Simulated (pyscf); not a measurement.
Thermochemistry of product channels of `[CH]#[CH]` + `[CH3][OH]` on the singlet surface, in kJ/mol, from CCSD(T)/def2-TZVPP + ΔMP2(QZVPP) energies (ideal gas, 1 atm, RRHO with modes under 100 cm⁻¹ raised to 100, one conformer, R ln 2 for rigid chiral ones). Optimised with ωB97X-D3(BJ)/def2-SVP in PySCF. MP2 and CC: frozen core, UHF for open shells. ΔMP2 is the change of the MP2 total energy from the triple- to the quadruple-zeta basis.

```csv
products,ΔE,ΔH(298 K),ΔG(600 K),ΔG(900 K)
`[CH]#[C][CH3]` + `[OH2]`,-81.9,-84.0,-83.5,-83.6
`[CH2]=[CH][O][CH3]`,-146.8,-135.0,-42.7,+4.2
`[CH3][CH]=[CH][OH]`,-189.6,-178.0,-89.0,-44.5
`[CH][CH2][CH2][OH]` [singlet],+163.9,+166.5,+251.1,+292.6
`[CH2]=[CH][CH2][OH]`,-166.8,-154.8,-67.7,-23.9
`[C]=[CH][OH]` [singlet] + `[CH4]`,+199.7,+191.8,+187.3,+185.1
`[CH][CH3]` [singlet] + `[CH2]=[O]`,+236.7,+223.7,+210.2,+204.3
```

The channel to H₂C=CH–O–CH₃ turns unfavourable between 298 and 1200 K (ΔG from -89.6 kJ/mol to +50.3 kJ/mol). The channel to H₂C=CH–CH₂–OH turns unfavourable between 298 and 1200 K (ΔG from -111.8 kJ/mol to +19.1 kJ/mol).

These are energies of the channels, which say nothing of barriers. H₂C=CH–O–CH₃ lies 58.9 kJ/mol over its isomer H₂C=C(CH₃)–OH, and others may lie lower still (electronic energy, ωB97M-D3(BJ)). :HC–CH₂–CH₂–OH [singlet] lies 368.8 kJ/mol over its isomer H₂C=C(CH₃)–OH, and others may lie lower still (electronic energy, ωB97M-D3(BJ)). :HC–CH₂–CH₂–OH [singlet] may be a fragile minimum: a first optimisation, from another start, lost the drawn bonds. :C=CH–OH [singlet] may be a fragile minimum: a first optimisation, from another start, lost the drawn bonds. :HC–CH₂–CH₂–OH [singlet] is an excited spin state, 13.6 kJ/mol over the triplet at ωB97X-D3(BJ). 2 of the closed-shell references are unstable towards spin polarisation; treat their single-reference values with care. The CCSD(T) − MP2 part came from the unnamed code, without density fitting, on the same reference.
